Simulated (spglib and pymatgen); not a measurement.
```cif
data_Ca8Fe18O34
_chemical_formula_sum 'Ca8 Fe18 O34'
_space_group_name_H-M_alt 'C2'
_space_group_IT_number 5
_space_group_name_Hall 'C 2y'
_cell_length_a 10.55894
_cell_length_b 6.09027
_cell_length_c 11.57264
_cell_angle_alpha 90.000
_cell_angle_beta 98.645
_cell_angle_gamma 90.000
loop_
_space_group_symop_operation_xyz
  'x, y, z'
  '-x, y, -z'
  'x+1/2, y+1/2, z'
  '-x+1/2, y+1/2, -z'
loop_
_atom_site_label
_atom_site_type_symbol
_atom_site_symmetry_multiplicity
_atom_site_Wyckoff_symbol
_atom_site_fract_x
_atom_site_fract_y
_atom_site_fract_z
_atom_site_occupancy
Ca1 Ca 4 c 0.04020 0.49890 0.24930 1
Ca2 Ca 4 c 0.20620 0.00000 0.24040 1
Fe1 Fe 4 c 0.16420 0.66810 0.00030 1
Fe2 Fe 2 a 0.00000 0.15850 0.00000 1
Fe3 Fe 4 c 0.37010 0.49960 0.22460 1
Fe4 Fe 4 c 0.25150 0.00330 0.50790 1
Fe5 Fe 2 b 0.50000 0.24840 0.50000 1
Fe6 Fe 2 b 0.50000 0.75170 0.50000 1
O1 O 4 c 0.16930 0.00540 0.02040 1
O2 O 4 c 0.00860 0.15240 0.17720 1
O3 O 4 c 0.21210 0.64140 0.17810 1
O4 O 4 c 0.36690 0.20360 0.17760 1
O5 O 2 a 0.00000 0.48930 0.00000 1
O6 O 4 c 0.15350 0.25090 0.40530 1
O7 O 4 c 0.35240 0.25650 0.59430 1
O8 O 4 c 0.09840 0.00180 0.59880 1
O9 O 4 c 0.09930 0.49580 0.59330 1
```

Task: How many optical modes are there at Γ, of which symmetry, and which show in IR and Raman spectra?

Result: Point group 2, 30 atoms in the primitive cell, 90 modes. Γ = 43A + 47B. Acoustic: A + 2B. IR active: 42A + 45B. Raman active: 42A + 45B. Silent: none. (Labels as in phonopy's character tables, standard setting.)

The structure is the DFT-relaxed one (GGA, GGA+U or r2SCAN) of Materials Project entry mp-28009. (spglib and pymatgen; tolerance 0.01 Å.)
